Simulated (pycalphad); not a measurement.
Computed with pycalphad from the COST 507 light-alloy database (1999), at 1 atm. The data set is of 1999 and partly superseded. Amounts are mole fractions of atoms. Diffusion is slow at the low end, where real alloys seldom reach equilibrium.

### Question
Give the equilibrium state of Ti-38.9Nb (at.%) at 2200 K.

### Answer
liquid, fraction 0.760, with 35.6 Nb at.%; bcc, fraction 0.240, with 49.2 Nb at.%.

### Question
Give the equilibrium state of Ti-38.9Nb (at.%) at 500 K.

### Answer
```
T = 500.00 K, P = 101325 Pa, N = 1 mol of atoms
G = -17917 J/mol, H = 5399 J/mol, S = 46.63 J/(mol K)  (SER reference)
chemical potentials (J/mol): Ti -16849, Nb -19595
phase             fraction      x(Ti)      x(Nb)
HCP_A3              0.6081     0.9986     0.0014
BCC_A2              0.3919     0.0097     0.9903
```

BCC_A2 is bcc; HCP_A3 is hcp.
